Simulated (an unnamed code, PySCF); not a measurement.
System: NaH, net charge 0, singlet state. 
Geometry from a B3LYP-D3(BJ)/def2-TZVP (unnamed code) optimisation:
```
Na
H 1 1.8820
```

Wanted: atomisation energy (electronic, to ground-state atoms), in kcal/mol. Valence correlation only, unless marked. UHF or UKS for open shells. Spin-orbit coupling is left out. No relativistic terms. The coupled-cluster limit lacks core correlation, which all-electron functionals hold. Basis-set limits of correlation are two-point, X^-3; Hartree-Fock from the larger set. The bracket is a focal-point correction in the basis named.

```csv
level,program,atomisation energy (kcal/mol),minus last row
HF-D3(BJ)/def2-TZVPD,PySCF + dftd3,23.2,-22.1
PBE-D3(BJ)/def2-TZVPD,unnamed code + dftd3,42.7,-2.6
PBE-D4/def2-TZVPD,unnamed code + dftd4,42.9,-2.4
TPSS/def2-TZVPD,PySCF,48.0,2.7
TPSS-D3(BJ)/def2-TZVPD,PySCF + dftd3,48.2,2.9
r2SCAN-D4/def2-TZVPD,unnamed code + dftd4,43.4,-1.9
B3LYP-D3(BJ)/def2-TZVPD,unnamed code + dftd3,46.0,0.7
B3LYP/def2-TZVPD,unnamed code,45.6,0.3
PBE0-D3(BJ)/def2-TZVP,unnamed code + dftd3,40.9,-4.4
r2SCAN0-D4/def2-TZVPD,unnamed code + dftd4,42.5,-2.8
HSE06-D4/def2-TZVPD,unnamed code + dftd4,41.1,-4.2
PBE-QIDH/def2-TZVPD,unnamed code,39.3,-6.0
MP2/6-31G*,unnamed code,30.2,-15.1
MP2/def2-SVP,unnamed code,33.6,-11.7
RI-MP2/def2-TZVPP,unnamed code,38.1,-7.2
SCS-MP2/def2-QZVPP,unnamed code,42.9,-2.4
SCS-MP2/def2-QZVPPD,unnamed code,43.0,-2.3
CCSD(T)/6-31G*,unnamed code,35.4,-9.9
CCSD(T)/def2-SVPD,unnamed code,41.9,-3.4
"RI-MP2/CBS(def2-TZVPPD,def2-QZVPPD)+[CCSD(T)-MP2]/def2-TZVPPD",unnamed code,45.9,0.6
"CCSD(T)/CBS(def2-TZVPPD,def2-QZVPPD)",unnamed code,45.3,0.0
```
